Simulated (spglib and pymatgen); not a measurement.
**Li$_{5}$Ga$_{4}$: one structure**

A powder of Li5Ga4 is trigonal.

Simulated powder pattern, Cu Kα, λ = 1.54184 Å (kinematic, ideal powder, no thermal factors, no anomalous dispersion; the 18 strongest lines at most, above 1 %, up to 2θ = 90°):

```
2θ (°)  I/Imax (%)
------  ----------
10.76           13
21.62           52
23.82           15
26.20          100
40.84           82
41.88           73
47.61           38
50.08           17
50.70           16
59.93           26
61.64          9.0
67.27           13
73.65           13
75.79           25
76.49           11
80.61          7.5
82.97          7.3
88.51          8.1
```

### Question
What lattice and cell parameters give these lines?

### Answer
Centring P, a = b = 4.314 Å, c = 8.219 Å, α = β = 90.00°, γ = 120.00°. Lines: 10.76° (0001), 21.62° (0002), 23.82° (1 0 -1 0), 26.20° (0 1 -1 1)+(1 0 -1 1), 40.84° (0 1 -1 3)+(1 0 -1 3), 41.88° (1 1 -2 0), 47.61° (1 1 -2 2), 50.08° (2 0 -2 1)+(0 2 -2 1), 50.70° (1 0 -1 4)+(0 1 -1 4), 59.93° (2 0 -2 3)+(0 2 -2 3), 61.64° (0 1 -1 5)+(1 0 -1 5), 67.27° (1 2 -3 1)+(2 1 -3 1), 73.65° (1 0 -1 6)+(0 1 -1 6), 75.79° (1 2 -3 3)+(2 1 -3 3), 76.49° (3 0 -3 0), 80.61° (3 0 -3 2)+(0 3 -3 2), 82.97° (2 1 -3 4)+(1 2 -3 4), 88.51° (0 2 -2 6)+(2 0 -2 6). The structure behind the pattern has space group P-3m1 (No. 164); the lines alone need not fix it.

Coordinates from mp-1205930 of the Materials Project (computed, not measured). Worked out with spglib and pymatgen to 0.01 Å.
